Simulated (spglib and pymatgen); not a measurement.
Simulated powder pattern, Cu Kα, λ = 1.54184 Å (kinematic, ideal powder, no thermal factors, no anomalous dispersion; the 14 strongest lines at most, above 1 %, up to 2θ = 90°):

| 2θ (°) | I/Imax (%) |
|---|---|
| 15.82 | 54 |
| 22.59 | 45 |
| 30.32 | 100 |
| 32.06 | 55 |
| 37.96 | 63 |
| 38.05 | 98 |
| 40.54 | 39 |
| 43.04 | 33 |
| 52.60 | 25 |
| 53.21 | 19 |
| 58.72 | 33 |
| 60.61 | 22 |
| 62.06 | 18 |
| 76.80 | 18 |

Q: To which candidate does the pattern belong?
A. CaZn, Cmcm (No. 63), a = 4.2033 Å, b = 11.2011 Å, c = 4.4503 Å, α = β = γ = 90.00°
B. ZnS, P6₃mc (No. 186), a = b = 3.8089 Å, c = 12.4526 Å, α = β = 90.00°, γ = 120.00°
C. CaZn5, P6/mmm (No. 191), a = b = 5.3070 Å, c = 4.1944 Å, α = β = 90.00°, γ = 120.00°
D. CaZn2, P6₃/mmc (No. 194), a = b = 5.5883 Å, c = 8.6839 Å, α = β = 90.00°, γ = 120.00°

A: A, CaZn, Cmcm (No. 63), a = 4.2033 Å, b = 11.2011 Å, c = 4.4503 Å, α = β = γ = 90.00°

Other candidates: CaZn2, DFT-relaxed, Materials Project mp-13364; ZnS, DFT-relaxed, Materials Project mp-10281; CaZn5, DFT-relaxed, Materials Project mp-1734.

The structure is the DFT-relaxed one (GGA, GGA+U or r2SCAN) of Materials Project entry mp-30483. Worked out with spglib and pymatgen to 0.01 Å.
